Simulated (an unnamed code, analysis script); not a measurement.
## Cr: magnetic anisotropy by several levels: cost of one run

unnamed code; unnamed-code DFT on spinors with self-consistent spin-orbit coupling, moments typed along an axis; PBEsol+U, PAW set soft_1; PAW set soft_1. The cell holds 2 atoms.

Input file input.yaml:

```yaml
crystal:
  lattice:
    - [2.9688993551, 0.0, 0.0]
    - [0.0, 2.9688993551, 0.0]
    - [0.0, 0.0, 2.9688993551]
  atoms:
    - { symbol: Cr, position: [0.0, 0.0, 0.0], spin: 2.46, spin_axis: [-0.707107, -0.707107, 0.0] }
    - { symbol: Cr, position: [0.5, 0.5, 0.5], spin: 2.46, spin_axis: [0.707107, 0.707107, 0.0] }
kpoints:
  mp_grid: { grid: [9, 9, 9] }
hamiltonian:
  xc: pbesol
  hubbard:
    projectors: ortho-atomic
    sites: [{ species: Cr, l: d, u_eff: 1.0 }]
  pseudopotentials: { kind: paw_fr, paw: { folder: soft_1 }, xc_functional: pbe }
scf:
  occupations: { method: fermi_dirac, width: 0.1 }
  max_iter: 120
  convergence: { dr2_threshold: 1.0e-08 }
basis:
  ecutwfc: 420.0
magnetization:
  noncollinear: true
  spin_orbit: true
output:
  hubbard: { sites: [{ species: Cr, l: d }] }
```

Command:

```sh
$ dft run input.yaml --threads 1 --pin off --max-ram 2560MiB --backend cpu --events-out ev --progress --plain --runs-dir out
```

For reference, a run of the same kind (2 atoms, 75 k-points, 36 bands, 485 plane waves and two-component spinors; 13 SCF cycles) took 29 s and 0.5 GiB on the same hardware.

**Question.** How long does this run take on 1 thread of Arm Neoverse V2, shared host, and how much memory does it need?

A cutoff of 420 eV is a sphere of radius 10.5 Å⁻¹, so a cell of 26 Å³ holds about V·G³/6π² = 511 plane waves. Symmetry cuts the 9×9×9 mesh from 729 to 125 points. The run has 125 k-points, 36 bands, 485 plane waves and two-component spinors. Taking the work of a cycle as k-points × spins × bands × plane waves, that is 1.7 times the reference, or 48 s at the reference's 13 cycles. The run needed as many. One copy of the wavefunctions takes 0.065 GiB at 16 bytes a coefficient, against 0.039 GiB in the reference; grids, projectors and work arrays come on top. Measured: about 44 s, with a peak of 0.6 GiB. The estimate holds within 25 %.

[Logs and program files are shortened in this print: banners, set-up blocks, solver, clock and traceback lines can be left out without a mark of their own.]

[Logs are printed without paths, hosts, clocks, repeated set-up lines and the standing remarks that a program may print on its own settings, such as how far it seeks lower states.]

[Hosts, paths, dates, database ids (printed as entryN), source tags and the programs' standing remarks are cut or masked in the printed files.]
